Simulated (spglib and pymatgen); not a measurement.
Hf$_{9}$Ni$_{11}$ structure problem

The cell below is in an arbitrary setting: basis, origin, orientation and order of atoms are not standard.

```xyz
20
Lattice="4.9522 -4.9522 -3.1895 -4.9522 4.9522 -3.1895 4.9522 4.9522 3.1895" Properties=species:S:1:pos:R:3 pbc="T T T"
Hf     2.9496     0.4349    -3.9116
Hf     1.3290     6.4083    -0.7221
Hf     2.9990    -0.0909    -0.7221
Hf     5.7555     1.4067    -0.7221
Hf     4.7837     4.2126     2.4673
Hf     1.4520     3.1913    -3.9116
Hf     4.7342     4.7383    -0.7221
Hf     1.9778     3.2408    -0.7221
Hf    -1.0856     2.3237    -0.7221
Ni     0.0577     4.5130    -2.0611
Ni     2.7234     5.0866    -2.5727
Ni     1.6774    -1.4852    -2.5727
Ni     1.6774    -1.4852    -5.2506
Ni     3.8666     2.3237    -2.3169
Ni     5.0099    -0.4392    -2.5727
Ni     1.1037     1.1805    -2.0611
Ni     1.1037     1.1805     0.6168
Ni    -1.0856     2.3237    -3.9116
Ni     3.8666     2.3237     0.8726
Ni     2.7234     5.0866     1.1284
```

Q: Find the space group, the conventional cell and the occupied Wyckoff positions.

A: Tetragonal, point group 4/m, Pearson symbol tI40; the primitive cell holds 20 atoms. Sites, in one of the equivalent choices of origin:

Space group I4/m (No. 87); a = 9.9044 Å, b = 9.9044 Å, c = 6.3790 Å, α = 90.00°, β = 90.00°, γ = 90.00°

| atom | site | symmetry | x | y | z |
|---|---|---|---|---|---|
| Hf | 2a | 4/m.. | 0.0000 | 0.0000 | 0.0000 |
| Hf | 8h | m.. | 0.0926 | 0.3093 | 0.0000 |
| Hf | 8h | m.. | 0.4124 | 0.2438 | 0.0000 |
| Ni | 2b | 4/m.. | 0.0000 | 0.0000 | 0.5000 |
| Ni | 4d | -4.. | 0.0000 | 0.5000 | 0.2500 |
| Ni | 16i | 1 | 0.2210 | 0.1154 | 0.2099 |

Structure: Materials Project mp-1188785, relaxed with DFT. Worked out with spglib and pymatgen to 0.01 Å.
